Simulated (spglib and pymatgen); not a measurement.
# LuNiC2: one structure

```
LuNiC2
1.0
    3.44770     0.00000     0.00000
    0.00000     2.22837     2.95700
    0.00000    -2.22837     2.95700
Lu Ni C
1 1 2
Direct
  0.00000   0.99823   0.99823
  0.50000   0.38891   0.38891
  0.50000   0.85307   0.54479
  0.50000   0.54479   0.85307
```

Compute the reciprocal basis b1, b2, b3 (a_i·b_j = 2π δ_ij).

rows in 1/Å:
```
 1.8224   0.0000   0.0000
 0.0000   1.4098   1.0624
 0.0000  -1.4098   1.0624
```

Zone volume 5.459 Å⁻³.

How many irreducible k-points remain of a Γ-centred 8×6×6 mesh, with time reversal?

65 of 288.

Structure: Materials Project mp-1001603, relaxed with DFT. (spglib and pymatgen; tolerance 0.01 Å.)
